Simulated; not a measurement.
# Ti2CS2 MXene bilayer (AB) in a perpendicular field, part 2 of 3

Wanted: the out-of-plane response of the Ti2CS2 MXene bilayer (AB). A positive field points along +c.

Plane-wave DFT, PBE-D3(BJ), built-in PAW.

So far. Step 2 (Relaxing the slab): The lattice constant a goes from 3.100 to 3.161 Å.

**3. Atoms held, field 0**

A sawtooth potential applies the field, turning back in the middle of the vacuum. With the dipole correction the typed value is the field outside the slab. The induced dipole is small, so the SCF threshold is tight.

The cell differs from the one that the last finished run ended in (c 53.434 → 32.277 Å).

input.yaml

```yaml
crystal:
  lattice:
    - [3.1614775018, 0.0, 0.0]
    - [-1.5807387509, 2.7379198301, 0.0]
    - [0.0, 0.0, 32.2766246499]
  atoms:
    - { symbol: S, position: [0.3333333333, 0.6666666667, 0.2788395657] }
    - { symbol: Ti, position: [0.6666666667, 0.3333333333, 0.3268762344] }
    - { symbol: C, position: [0.0, 0.0, 0.3642104561] }
    - { symbol: Ti, position: [0.3333333333, 0.6666666667, 0.4017430586] }
    - { symbol: S, position: [0.6666666667, 0.3333333333, 0.4493817612] }
    - { symbol: S, position: [0.6666666667, 0.3333333333, 0.5506182388] }
    - { symbol: Ti, position: [0.0, 0.0, 0.5982569414] }
    - { symbol: C, position: [0.3333333333, 0.6666666667, 0.6357895439] }
    - { symbol: Ti, position: [0.6666666667, 0.3333333333, 0.6731237656] }
    - { symbol: S, position: [0.0, 0.0, 0.7211604343] }
kpoints:
  mp_grid: { grid: [18, 18, 1] }
  band_path:
    path: [[0, 0, 0], [0.5, 0, 0], [0.33333333, 0.33333333, 0], [0, 0, 0]]
    npoints: 16
hamiltonian:
  xc: pbe
  dispersion: d3bj
scf:
  occupations: { method: fermi_dirac, width: 0.02585 }
  convergence: { dr2_threshold: 1.0e-10 }
efield:
  axis: 3
  dipole_correction: true
  ramp_position: 0.97
  ramp_width: 0.06
  amplitude: 0
output:
  dos: { projected: true, e_range: [-6, 5] }
  bader: true
  write_potential: true
  write_density: true
  volumetric_format: npy
  elf: true
```

The run is started by

```sh
> dft run input.yaml --threads 4 --pin off --max-ram 6144MiB --backend cpu --events-out ev --progress --plain --runs-dir out
```

Numbers of over 12 decimals in the logs are rounded to 6 here.

Log:

```text
[...]
Crystal: 10 atoms, lattice volume = 279.382 Å³
Basis set: ecut = 420 eV, 5411 PW (Γ)
Bands: 50, of which v1, the nominal top of the filled ones, is band 40 counted from 1 (39 counted from 0)
Symmetry: 6 space group operations
k-points: 37 of 324 (time reversal used)
[...]
SCF iter   1: F=—  HF=-14123.019645 eV  |F-HF|=—  |Δ(HF+E_count)|=         —  Δρ=3.23e-3  dr2=8.14e-2  ethr=1.77e-3  p=0.000 e·Å  D=1.49e-13 V/Å  ΔV_dip=-0.00 eV  dr2_dipole=2.43e-6  V_vac-E_F(+/−)=6.28/6.28 eV  ⟨swp⟩=6.9  Hψ=7875  notcnv=0  defer=8
efield: sawtooth ramp at fractional position 0.9700 (set: `efield.ramp_position`, or a place that a band, a saddle search or an elastic batch's reference lends), width 0.0600; the density the first Hamiltonian is built on has a dipole p = 0.000 e·Å; the dipole correction subtracts the counter field D = 1.49e-13 V/Å, which shifts the + side's vacuum level by -0.00 eV against the − side's; the planar-averaged density in the ramp window peaks in size at 2.5e-5 e/Å³
[...]
SCF iter   2: F=—  HF=-14123.013773 eV  |F-HF|=—  |Δ(HF+E_count)|=   5.87e-3  Δρ=2.43e-3  dr2=2.83e-2  ethr=1.02e-4  p=-0.000 e·Å  D=-4.59e-6 V/Å  ΔV_dip=0.00 eV  dr2_dipole=2.44e-6  V_vac-E_F(+/−)=6.09/6.09 eV  ⟨swp⟩=3.1  Hψ=3425  notcnv=0  defer=164
[...]
SCF iter  10: F=-14123.007947 eV  HF=-14123.007947 eV  |F-HF|=1.27e-11  |Δ(HF+E_count)|=  1.82e-11  Δρ=5.76e-8  dr2=2.42e-11  ethr=1.00e-12  p=-0.000 e·Å  D=-1.43e-8 V/Å  ΔV_dip=0.00 eV  dr2_dipole=5.92e-17  V_vac-E_F(+/−)=6.13/6.13 eV  ⟨swp⟩=10.8  Hψ=5935  notcnv=0
SCF 1 converged in 10 iterations: F = -14123.007947 eV  dr2 = 2.42e-11
[...]
NSCF: frozen V_eff on 49 k-points
efield: sawtooth ramp at fractional position 0.9700 (kept from the solve that this one continues, or follows in the run), width 0.0600; the density the first Hamiltonian is built on has a dipole p = -0.000 e·Å; the dipole correction subtracts the counter field D = -1.43e-8 V/Å, which shifts the + side's vacuum level by +0.00 eV against the − side's; the planar-averaged density in the ramp window peaks in size at 6.4e-6 e/Å³
WARN: The output density's exchange-correlation potential varies sharply where the density is thin. Do not read a vacuum level from v_tot or v_xc, or from such a field of the output density. On a cell that repeats whose density bears no net charge and no dipole along the vacuum's axis use v_es (v_loc + v_h of the components); under efield.dipole_correction with no amplitude use v_es + v_field, which holds any externa [...]
SCF converged after 10 iterations
Free energy (F): -14123.007947 eV
[...]
Internal energy: -14123.001448 eV  (E = F + TS)
E sigma→0 (E₀):  -14123.004697 eV
Entropy (-TS):   -0.006499 eV (-0.650 meV/atom)
Fermi energy:    2.435373 eV
Dipole field:    D = -0.000000 V/Å  (p = -0.000000 e·Å, saw-weighted, corrected)
Work function:   Φ+ = 6.1337 eV   Φ− = 6.1336 eV
Levels:          The Fermi level and band energies are counted from a zero that moves with the ramp; work functions are not
[...]
--- Band table (eV; the first three rows and the last of 37) ---
  k-point 0: bands = [... 36 lower, 3.3222, 3.3222, 3.3237, 3.3237, 3.4002, 3.6306, 3.6306, 3.6802, ... 6 higher]
  k-point 1: bands = [... 36 lower, 2.8869, 2.9245, 3.0260, 3.0423, 3.3501, 3.5234, 3.8612, 3.8826, ... 6 higher]
  k-point 2: bands = [... 36 lower, 2.1907, 2.3306, 2.6464, 2.6669, 3.2303, 3.3531, 4.0310, 4.0547, ... 6 higher]
  k-point 36: bands = [... 36 lower, 0.2205, 0.3250, 0.3250, 0.7253, 4.3965, 4.3965, 4.5781, 4.6286, ... 6 higher]
--- Bader charges: 10 sites ---
  site symbol  charge [e]  shift [e]
     0      S     -0.7832     0.0005
     1     Ti      1.6731     0.0009
     2      C     -1.7753     0.0009
     3     Ti      1.6711     0.0009
     4      S     -0.7857     0.0005
     5      S     -0.7857     0.0005
     6     Ti      1.6711     0.0009
     7      C     -1.7753     0.0009
     8     Ti      1.6731     0.0009
     9      S     -0.7833     0.0005
  estimated error of the sums over rays = 8.2e-4 e
```

Wall time 47 s (4 threads of Arm Neoverse V2, shared host); peak memory 0.96 GiB; 3.1 min of CPU time.

In the SCF lines HF is the Harris–Foulkes energy and dr2 the Hartree energy of the density residual, in eV; the loop may stop once dr2 is under the threshold and the program's other checks hold. Hψ counts applications of the Hamiltonian.

This step gave:

| Property | Result |
| --- | --- |
| energy at zero smearing | -14123.0047 eV |
| work function, upper face | 6.134 eV |
| dipole along the normal | -8.61e-9 e·Å |

Running mean over a fixed 2.5 Å (it still follows the layers) of the planar mean; the ramp of the sawtooth is left out. The electron's electrostatic potential energy less the Fermi level by z:

z (Å), electron's electrostatic potential energy less the Fermi level (eV) and a bar from the least value:
```
        4       6.13 ##############################
        5       6.13 ##############################
        6       6.11 ##############################
        7       5.50 #############################
        8       1.03 ###################
        9      -3.84 #########
       10      -7.70 #
       11      -8.05 #
       12      -8.38 
       13      -7.87 #
       14      -6.77 ###
       15      -1.56 ##############
       16       2.20 ######################
       17      -0.39 #################
       18      -5.33 ######
       19      -7.80 #
       20      -8.24 
       21      -8.25 
       22      -7.73 #
       23      -5.45 ######
       24      -0.35 #################
       25       4.66 ###########################
       26       6.07 ##############################
       27       6.13 ##############################
       28       6.13 ##############################
```

The density of states has structure finer than the step of the table below, so its rows give means over 0.25 eV, whole bins alone (the curve runs from -6 to 1.8 eV). Peaks (eV: height): -3.880: 21.2, -3.740: 17.4, -3.680: 11.8, -2.990: 12.2, -2.580: 17.7, -2.390: 14.9, -2.220: 21.7.

Density of states against energy, zero at the Fermi level; means over each step:

energy (eV), density of states (states/eV a cell) and a bar:
```
    -5.75        0.0 
    -5.50        0.5 #
    -5.25        1.7 ####
    -5.00        2.2 #####
    -4.75        3.3 #######
    -4.50        6.3 #############
    -4.25        7.3 ###############
    -4.00        5.2 ###########
    -3.75       12.4 #########################
    -3.50        3.8 ########
    -3.25        4.8 ##########
    -3.00        7.1 ###############
    -2.75        9.2 ###################
    -2.50       14.7 ##############################
    -2.25       12.2 #########################
    -2.00        8.2 #################
    -1.75        7.6 ################
    -1.50        8.3 #################
    -1.25        9.0 ##################
    -1.00        6.5 #############
    -0.75        5.7 ############
    -0.50        3.4 #######
    -0.25        3.0 ######
     0.00        2.5 #####
     0.25        2.5 #####
     0.50        2.8 ######
     0.75        3.5 #######
     1.00        3.1 ######
     1.25        2.3 #####
     1.50        5.0 ##########
```

Projected DOS per atom over height of the atomic layer and energy from the Fermi level. Layers: S Ti C Ti S S Ti C Ti S from below.

Values in states/eV, 22 rows by 10 columns, each cell a mean:
```
0.22 0.88 0.12 0.94 0.22 0.22 0.94 0.12 0.88 0.22
0.16 0.49 0.10 0.50 0.16 0.16 0.50 0.10 0.49 0.16
0.16 0.62 0.10 0.64 0.17 0.17 0.64 0.10 0.62 0.16
0.17 0.48 0.11 0.50 0.18 0.18 0.50 0.11 0.48 0.17
0.20 0.36 0.12 0.37 0.20 0.20 0.37 0.12 0.36 0.20
0.31 0.31 0.15 0.28 0.32 0.32 0.28 0.15 0.31 0.31
0.52 0.29 0.22 0.24 0.46 0.46 0.24 0.22 0.29 0.52
0.89 0.49 0.27 0.48 0.86 0.86 0.48 0.27 0.49 0.89
1.31 0.54 0.37 0.55 1.31 1.31 0.55 0.37 0.54 1.31
1.32 0.47 0.43 0.57 1.22 1.22 0.57 0.43 0.47 1.32
1.26 0.56 0.54 0.58 0.88 0.88 0.58 0.54 0.56 1.26
0.99 1.15 1.59 1.15 1.07 1.07 1.15 1.59 1.15 0.99
1.26 1.29 1.67 1.07 0.94 0.94 1.07 1.67 1.29 1.26
0.58 0.45 0.75 0.59 1.01 1.01 0.59 0.75 0.45 0.58
0.55 0.33 0.38 0.32 0.56 0.56 0.32 0.38 0.33 0.55
1.28 0.61 1.31 0.56 1.08 1.08 0.56 1.31 0.61 1.28
0.73 0.43 0.62 0.43 0.79 0.79 0.43 0.62 0.43 0.73
0.90 0.49 0.51 0.53 1.13 1.13 0.53 0.51 0.49 0.90
0.34 0.26 0.32 0.29 0.48 0.48 0.29 0.32 0.26 0.34
0.17 0.17 0.21 0.20 0.26 0.26 0.20 0.21 0.17 0.17
0.06 0.06 0.07 0.07 0.08 0.08 0.07 0.07 0.06 0.06
0.00 0.00 0.00 0.00 0.00 0.00 0.00 0.00 0.00 0.00
```
Columns: height of the atomic layer (Å) from 9 to 23.3 (not evenly spaced); rows upwards: energy from the Fermi level (eV) from -5.96 to 1.78.

Electronic bands along the path, in eV, zero at the Fermi level:

```tsv
point	band 37	band 38	band 39	band 40	band 41	band 42	band 43	band 44
Γ	0.89	0.89	0.89	0.89	0.96	1.20	1.20	1.24
halfway	-1.01	-0.65	-0.36	-0.33	0.11	0.23	1.87	1.88
M	-1.28	-1.20	-0.55	-0.40	-0.36	-0.34	2.09	2.10
halfway	-2.07	-1.86	-1.70	-1.38	0.81	0.90	2.47	2.49
K	-2.21	-2.11	-2.11	-1.71	1.96	1.96	2.14	2.19
halfway	-1.31	-1.16	-1.07	-0.89	1.04	1.17	1.17	1.28
Γ	0.89	0.89	0.89	0.89	0.96	1.20	1.20	1.24
```

Electrostatic potential energy in the ca plane at fractional y = 0.667, with atoms of S and Ti and C within 0.2 Å of it. With pseudopotentials it is smooth inside the atoms' cores, unlike the true potential.

Ten even steps from '0' (-34 eV) to '9' (9 eV), each cell a mean:
```
88888877789999977776557887656776789999999999
88888876789999876676557887656776789999999999
88766787899999988887777888767888899999999999
85212588999999999988887546888899999999999999
73000278999999999999984002789999999999999999
72000278999999999999984002789999999999999999
85101478999999999998887326888999999999999999
87656788899999988887777888777888899999999999
```
Columns run along c (16.0 Å, from fractional 0.37 to 0.86 of the cell; values clipped at the 3rd and 97th percentile), rows up along a (3.2 Å). Atoms in or near the plane, at fractional coordinates: Ti at (0.40, 0.33), C at (0.64, 0.33).

Valence density in the ca plane at fractional y = 0.667, with atoms of S and Ti and C within 0.2 Å of it. It is the smooth field of the valence electrons, not physical close to the nuclei.

Ten steps, logarithmic in the rise over the least value, from '0' (0.00 × 1e0 e/Å³) to '9' (9.17 × 1e0 e/Å³), each cell a mean:
```
33222334331001234443332222333344431000000000
43222344431001234443332222343344431000000000
33333333321001233332233333333333321000000000
24676432210000112222234554322222210000000000
25999622110000011111235665421111100000000000
26999622110000011111235665421111100000000000
24787432210000112222234554322222110000000000
33333333321001123332233333322333321000000000
```
Columns run along c (16.0 Å, from fractional 0.37 to 0.86 of the cell), rows up along a (3.2 Å). Atoms in or near the plane, at fractional coordinates: Ti at (0.40, 0.33), C at (0.64, 0.33).

ELF in the ca plane at fractional y = 0.667, with atoms of S and Ti and C within 0.2 Å of it. It is the smooth field of the valence electrons, not physical close to the nuclei.

Ten even steps from '0' (0.00) to '9' (0.84), each cell a mean:
```
87423699986104899962211331112599997420000000
87423799986104899972211231122599997520000000
74111378874102678862113675211478875210000000
22565235431000234431258998621244321000000000
14635511100000001111489538952111000000000000
04625501100000000111489428952110000000000000
22666324321000123321258889731233321000000000
63211378863002578752114785211478764200000000
```
Columns run along c (16.0 Å, from fractional 0.37 to 0.86 of the cell), rows up along a (3.2 Å). Atoms in or near the plane, at fractional coordinates: Ti at (0.40, 0.33), C at (0.64, 0.33).

The work function of the upper face is 6.13 eV.

**4. Atoms held, field 0.1 V/Å**

Changes to input.yaml since step 3:

```diff
@@ -32,6 +32,4 @@
   ramp_width: 0.06
-  amplitude: 0
+  amplitude: 0.1
 output:
-  dos: { projected: true, e_range: [-6, 5] }
-  bader: true
   write_potential: true
@@ -39,2 +37 @@
   volumetric_format: npy
-  elf: true
```

Log:

```text
[...]
Crystal: 10 atoms, lattice volume = 279.382 Å³
Basis set: ecut = 420 eV, 5411 PW (Γ)
Bands: 50, of which v1, the nominal top of the filled ones, is band 40 counted from 1 (39 counted from 0)
Symmetry: 6 space group operations
k-points: 37 of 324 (time reversal used)
[...]
k-point 0: bands = [... 36 lower, 3.3208, 3.3208, 3.3248, 3.3248, 3.4000, 3.6302, 3.6302, 3.6803, ... 6 higher]
  k-point 1: bands = [... 36 lower, 2.8865, 2.9245, 3.0254, 3.0424, 3.3499, 3.5232, 3.8607, 3.8823, ... 6 higher]
  k-point 2: bands = [... 36 lower, 2.1906, 2.3304, 2.6459, 2.6670, 3.2300, 3.3530, 4.0305, 4.0548, ... 6 higher]
  k-point 36: bands = [... 36 lower, 0.2222, 0.3129, 0.3368, 0.7251, 4.3934, 4.3992, 4.5779, 4.6262, ... 6 higher]
[key lines of the parts left out:]
SCF converged after 13 iterations
Free energy (F): -14123.011835 eV
Fermi energy:    2.435138 eV
Dipole field:    D = 0.050368 V/Å  (p = 0.077767 e·Å, saw-weighted, corrected)
```

It took 32 s on 4 threads; peak memory 0.92 GiB; 2.1 min of CPU time.

The dipole is 0.0778 e·Å.

**5. Atoms held, field -0.1 V/Å**

Changes to input.yaml since step 4:

```diff
@@ -32,3 +32,3 @@
   ramp_width: 0.06
-  amplitude: 0.1
+  amplitude: -0.1
 output:
```

Log:

```text
[...]
Crystal: 10 atoms, lattice volume = 279.382 Å³
Basis set: ecut = 420 eV, 5411 PW (Γ)
Bands: 50, of which v1, the nominal top of the filled ones, is band 40 counted from 1 (39 counted from 0)
Symmetry: 6 space group operations
k-points: 37 of 324 (time reversal used)
[...]
k-point 0: bands = [... 36 lower, 3.3208, 3.3208, 3.3248, 3.3248, 3.4000, 3.6302, 3.6302, 3.6803, ... 6 higher]
  k-point 1: bands = [... 36 lower, 2.8865, 2.9245, 3.0254, 3.0424, 3.3499, 3.5232, 3.8607, 3.8823, ... 6 higher]
  k-point 2: bands = [... 36 lower, 2.1906, 2.3304, 2.6459, 2.6670, 3.2300, 3.3530, 4.0305, 4.0548, ... 6 higher]
  k-point 36: bands = [... 36 lower, 0.2222, 0.3129, 0.3368, 0.7251, 4.3934, 4.3992, 4.5779, 4.6262, ... 6 higher]
[key lines of the parts left out:]
SCF converged after 13 iterations
Free energy (F): -14123.011835 eV
Fermi energy:    2.435138 eV
Dipole field:    D = -0.050369 V/Å  (p = -0.077768 e·Å, saw-weighted, corrected)
```

Elapsed: 31 s, on 4 threads; peak memory 0.91 GiB.

The dipole is -0.0778 e·Å.

**6. Atoms held, field 0.2 V/Å**

Changes to input.yaml since step 5:

```diff
@@ -32,3 +32,3 @@
   ramp_width: 0.06
-  amplitude: -0.1
+  amplitude: 0.2
 output:
```

Log:

```text
[...]
Crystal: 10 atoms, lattice volume = 279.382 Å³
Basis set: ecut = 420 eV, 5411 PW (Γ)
Bands: 50, of which v1, the nominal top of the filled ones, is band 40 counted from 1 (39 counted from 0)
Symmetry: 6 space group operations
k-points: 37 of 324 (time reversal used)
[...]
k-point 0: bands = [... 36 lower, 3.3184, 3.3184, 3.3259, 3.3259, 3.3992, 3.6289, 3.6289, 3.6802, ... 6 higher]
  k-point 1: bands = [... 36 lower, 2.8854, 2.9244, 3.0239, 3.0427, 3.3491, 3.5228, 3.8594, 3.8813, ... 6 higher]
  k-point 2: bands = [... 36 lower, 2.1901, 2.3301, 2.6443, 2.6673, 3.2292, 3.3525, 4.0291, 4.0549, ... 6 higher]
  k-point 36: bands = [... 36 lower, 0.2236, 0.3002, 0.3481, 0.7245, 4.3898, 4.4015, 4.5772, 4.6234, ... 6 higher]
[key lines of the parts left out:]
SCF converged after 14 iterations
Free energy (F): -14123.023500 eV
Fermi energy:    2.434424 eV
Dipole field:    D = 0.100741 V/Å  (p = 0.155541 e·Å, saw-weighted, corrected)
```

Run time: 32 s. Hardware: 4 threads; peak memory 0.92 GiB.

The dipole is 0.156 e·Å.

**7. Atoms held, field -0.2 V/Å**

Changes to input.yaml since step 6:

```diff
@@ -32,3 +32,3 @@
   ramp_width: 0.06
-  amplitude: 0.2
+  amplitude: -0.2
 output:
```

Log:

```text
[...]
Crystal: 10 atoms, lattice volume = 279.382 Å³
Basis set: ecut = 420 eV, 5411 PW (Γ)
Bands: 50, of which v1, the nominal top of the filled ones, is band 40 counted from 1 (39 counted from 0)
Symmetry: 6 space group operations
k-points: 37 of 324 (time reversal used)
[...]
k-point 0: bands = [... 36 lower, 3.3184, 3.3184, 3.3259, 3.3259, 3.3992, 3.6289, 3.6289, 3.6802, ... 6 higher]
  k-point 1: bands = [... 36 lower, 2.8854, 2.9244, 3.0239, 3.0427, 3.3491, 3.5228, 3.8594, 3.8813, ... 6 higher]
  k-point 2: bands = [... 36 lower, 2.1901, 2.3301, 2.6443, 2.6673, 3.2292, 3.3525, 4.0291, 4.0549, ... 6 higher]
  k-point 36: bands = [... 36 lower, 0.2236, 0.3002, 0.3481, 0.7245, 4.3898, 4.4015, 4.5772, 4.6234, ... 6 higher]
[key lines of the parts left out:]
SCF converged after 14 iterations
Free energy (F): -14123.023500 eV
Fermi energy:    2.434424 eV
Dipole field:    D = -0.100742 V/Å  (p = -0.155541 e·Å, saw-weighted, corrected)
```

The job ended after 33 s (4 threads; peak memory 0.91 GiB).

The dipole is -0.156 e·Å.

**8. Single point, field 0.35 V/Å**

Changes to input.yaml since step 7:

```diff
@@ -32,4 +32,6 @@
   ramp_width: 0.06
-  amplitude: -0.2
+  amplitude: 0.35
 output:
+  dos: { projected: true, e_range: [-6, 5] }
+  bader: true
   write_potential: true
@@ -37 +39,2 @@
   volumetric_format: npy
+  elf: true
```

Log:

```text
[...]
Crystal: 10 atoms, lattice volume = 279.382 Å³
Basis set: ecut = 420 eV, 5411 PW (Γ)
Bands: 50, of which v1, the nominal top of the filled ones, is band 40 counted from 1 (39 counted from 0)
Symmetry: 6 space group operations
k-points: 37 of 324 (time reversal used)
[...]
--- Bader charges: 10 sites ---
  site symbol  charge [e]  shift [e]
     0      S     -0.7986     0.0005
     1     Ti      1.6731     0.0009
     2      C     -1.7764     0.0009
     3     Ti      1.6711     0.0009
     4      S     -0.7859     0.0005
     5      S     -0.7856     0.0005
     6     Ti      1.6711     0.0009
     7      C     -1.7743     0.0009
     8     Ti      1.6731     0.0009
     9      S     -0.7678     0.0005
  estimated error of the sums over rays = 8.1e-4 e
[key lines of the parts left out:]
SCF converged after 14 iterations
Free energy (F): -14123.055582 eV
Fermi energy:    2.432452 eV
Dipole field:    D = 0.176313 V/Å  (p = 0.272221 e·Å, saw-weighted, corrected)
```

It took 53 s on 4 threads; peak memory 0.95 GiB; 3.5 min of CPU time.

The dipole is 0.272 e·Å.

(Continued in part 3 of 3.)

[Logs are printed without paths, hosts, clocks, repeated set-up lines and the standing remarks that a program may print on its own settings, such as how far it seeks lower states.]

[Hosts, paths, dates, database ids (printed as entryN), source tags and the programs' standing remarks are cut or masked in the printed files.]

[Maps of the electrostatic potential energy from the program leave out the sawtooth potential of an applied field or a dipole correction, so their vacuum need not be flat; planar profiles and work functions include it.]

[The density of states shown here was stored with 400 of the rows of the run's finer table, so its peaks can read low, often by over a quarter, or be missed, and its means over a window can be off by a tenth or more.]
